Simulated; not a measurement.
Breaking a bond: NaH, singlet.

Levels of theory: RKS-PBE = restricted PBE/aug-cc-pVQZ; RKS-CAM-B3LYP = restricted CAM-B3LYP/aug-cc-pVQZ; RCCSD(T) = unnamed code with CCSD(T) on RHF/aug-cc-pVQZ, frozen core; UKS-PBE = unrestricted PBE/aug-cc-pVQZ; UKS-CAM-B3LYP = unnamed code with unrestricted CAM-B3LYP/aug-cc-pVQZ; UCCSD(T) = CCSD(T) on UHF/aug-cc-pVQZ, frozen core; FCI = full CI/aug-cc-pVQZ, frozen core.

Cost and accuracy over the 23 points of the scan, with FCI as yardstick. Costs are rough ratios of core time on shared cores, each with its mean field (Kohn-Sham runs search longer for lower solutions than correlated ones do); the miss is the largest error against full CI of the curve after the mean shift, in kcal/mol.

| level | relative cost | largest error |
|---|---|---|
| RKS-PBE | 1 | 11.8 |
| RKS-CAM-B3LYP | 1 | 29.7 |
| RCCSD(T) | 3 | 0.0 |
| UKS-PBE | 3 | 2.5 |
| UKS-CAM-B3LYP | 3 | 5.3 |
| UCCSD(T) | 6 | 0.1 |

Costs within a factor of two of each other count as equal.

The restricted form behind RKS-PBE, RKS-CAM-B3LYP keeps the bonding electrons paired and can't separate into open-shell fragments. With two correlated electrons CCSD is exact in the basis where it finds the lowest root (RCCSD(T), UCCSD(T)). The unrestricted determinant behind UKS-PBE is spin-contaminated at 3.13 to 7.53 Å (<S²> up to 1.0, against 0.00 for a pure singlet). The unrestricted determinant behind UKS-CAM-B3LYP is spin-contaminated at 2.85 to 7.53 Å (<S²> up to 1.0, against 0.00 for a pure singlet). The unrestricted determinant behind UCCSD(T) is spin-contaminated at 2.37 to 7.53 Å (<S²> up to 1.0, against 0.00 for a pure singlet).
